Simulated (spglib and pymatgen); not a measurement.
Space group Pm-3m (No. 221); a = b = c = 4.9166 Å, α = β = γ = 90.00°

```
atom  site  symmetry       x       y       z
----  ----  --------  ------  ------  ------
Sm      3d    4/mm.m  0.0000  0.0000  0.5000
Sn      1b      m-3m  0.5000  0.5000  0.5000
N       1a      m-3m  0.0000  0.0000  0.0000
```

### Question
How many optical modes are there at Γ, of which symmetry, and which show in IR and Raman spectra?

### Answer
Point group m-3m, 5 atoms in the primitive cell, 15 modes. Γ = 4T1u + T2u. Acoustic: T1u. IR active: 3T1u. Raman active: none. Silent: T2u. (Labels as in phonopy's character tables, standard setting.)

### Question
Which tensor components does the point group allow?

### Answer
```
Property                                                                               Result
------------------------  -------------------------------------------------------------------
Point group                                                                              m-3m
Centre of inversion                                                                       yes
Chiral (Sohncke) group                                                                     no
Spontaneous polarisation                                                            forbidden
Dielectric tensor                                       1 independent; non-zero ε11, ε22, ε33
Piezoelectric tensor                                                                 all zero
Elastic tensor            3 independent; non-zero C11, C12, C13, C22, C23, C33, C44, C55, C66
```

(Cartesian frame: a along x, b in the xy plane; Voigt indices.)

Structure: Materials Project mp-1206990, relaxed with DFT. (spglib and pymatgen; tolerance 0.01 Å.)
